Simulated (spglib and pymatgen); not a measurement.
**Nb$_{2}$CuS$_{4}$: one structure**

A powder of Nb₂CuS₄ is trigonal.

Simulated powder pattern, Cu Kα, λ = 1.54184 Å (kinematic, ideal powder, no thermal factors, no anomalous dispersion; the 18 strongest lines at most, above 1 %, up to 2θ = 90°):

```tsv
2θ (°)	I/Imax (%)
6.91	56
13.84	82
20.82	13
27.88	9.9
30.42	81
31.23	46
33.56	22
37.15	97
41.74	22
47.08	100
54.06	53
56.09	12
63.30	8.9
66.55	11
67.42	16
70.99	8.2
74.46	24
82.96	17
```

**Question.** Assign Miller indices and find the cell.

**Answer.** Centring P, a = 3.3929 Å, b = 3.3929 Å, c = 12.7990 Å, α = 90.00°, β = 90.00°, γ = 120.00°. Lines: 6.91° (0001), 13.84° (0002), 20.82° (0003), 27.88° (0004), 30.42° (1 0 -1 0), 31.23° (0 1 -1 1)+(1 0 -1 1), 33.56° (1 0 -1 2)+(0 1 -1 2), 37.15° (1 0 -1 3)+(0 1 -1 3), 41.74° (0 1 -1 4)+(1 0 -1 4), 47.08° (1 0 -1 5)+(0 1 -1 5), 54.06° (1 1 -2 0), 56.09° (1 1 -2 2), 63.30° (2 0 -2 0), 66.55° (0 1 -1 8)+(1 0 -1 8), 67.42° (0 2 -2 3)+(2 0 -2 3), 70.99° (1 1 -2 6), 74.46° (0 2 -2 5)+(2 0 -2 5), 82.96° (1 1 -2 8). The structure behind the pattern has space group P3m1 (No. 156); the lines alone need not fix it.

Structure: Materials Project mp-1220691, relaxed with DFT. (spglib and pymatgen; tolerance 0.01 Å.)
